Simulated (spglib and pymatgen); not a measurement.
Simulated powder pattern, Fe Kα, λ = 1.93735 Å (kinematic, ideal powder, no thermal factors, no anomalous dispersion; the 14 strongest lines at most, above 1 %, up to 2θ = 90°):

```
2θ (°)  I/Imax (%)
------  ----------
32.06           97
32.12           98
32.61           28
36.07           98
36.16          100
41.46           69
41.57           68
43.16           29
43.21           57
43.22           28
60.37           32
60.50           65
60.60           32
61.47           96
```

Task: To which candidate does the pattern belong?
A) NaAlSe2, C2/c (No. 15), a = 10.7251 Å, b = 10.7198 Å, c = 14.0692 Å, α = γ = 90.00°, β = 101.19°
B) Al2(SeO4)3, R-3, hexagonal axes (No. 148), a = b = 8.3130 Å, c = 22.2229 Å, α = β = 90.00°, γ = 120.00°
C) Na17Al5O16, Cm (No. 8), a = 5.9271 Å, b = 32.7645 Å, c = 5.9381 Å, α = γ = 90.00°, β = 119.66°
D) Na2Ge2Se5, Pna2₁ (No. 33), a = 14.0830 Å, b = 6.1971 Å, c = 11.2100 Å, α = β = γ = 90.00°

Result: A, NaAlSe2, C2/c (No. 15), a = 10.7251 Å, b = 10.7198 Å, c = 14.0692 Å, α = γ = 90.00°, β = 101.19°

Other candidates: Al2(SeO4)3, DFT-relaxed, Materials Project mp-756970; Na17Al5O16, DFT-relaxed, Materials Project mp-559916; Na2Ge2Se5, DFT-relaxed, Materials Project mp-17964.

Structure: Materials Project mp-17060, relaxed with DFT. (spglib and pymatgen; tolerance 0.01 Å.)
